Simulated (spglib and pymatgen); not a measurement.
SrNi$_{5}$As$_{3}$ structure problem

```xyz
18
Lattice="1.8668 -6.0699 0.0000 1.8668 6.0699 0.0000 0.0000 0.0000 11.8471" Properties=species:S:1:pos:R:3 pbc="T T T"
Sr     1.8668     4.0745     2.9618
Sr     1.8668    -4.0745     8.8853
Ni     1.8668     3.7279    11.0548
Ni     1.8668    -3.7279     0.7923
Ni     1.8668    -3.7279     5.1312
Ni     1.8668     3.7279     6.7159
Ni     0.0000     0.0000     0.0000
Ni     0.0000     0.0000     5.9235
Ni     1.8668    -0.5825     7.6372
Ni     1.8668     0.5825     4.2099
Ni     1.8668     0.5825     1.7137
Ni     1.8668    -0.5825    10.1334
As     1.8668    -1.4724     5.4469
As     1.8668     1.4724     6.4002
As     1.8668     1.4724    11.3705
As     1.8668    -1.4724     0.4766
As     1.8668     4.6951     8.8853
As     1.8668    -4.6951     2.9618
```

Q: Reduce this cell to its standard setting and name the space group.

A: Orthorhombic, point group mmm, Pearson symbol oS36; the primitive cell holds 18 atoms. Sites, in one of the equivalent choices of origin:

Space group Cmcm (No. 63); a = 3.734 Å, b = 12.140 Å, c = 11.847 Å, α = 90.00°, β = 90.00°, γ = 90.00°

| atom | site | symmetry | x | y | z |
|---|---|---|---|---|---|
| Sr | 4c | m2m | 0.0000 | 0.1644 | 0.2500 |
| Ni | 8f | m.. | 0.0000 | 0.1929 | 0.5669 |
| Ni | 4a | 2/m.. | 0.0000 | 0.0000 | 0.0000 |
| Ni | 8f | m.. | 0.0000 | 0.4520 | 0.1447 |
| As | 8f | m.. | 0.0000 | 0.6213 | 0.0402 |
| As | 4c | m2m | 0.0000 | 0.1133 | 0.7500 |

Coordinates from mp-17396 of the Materials Project (computed, not measured). Analysis: spglib and pymatgen, 0.01 Å.
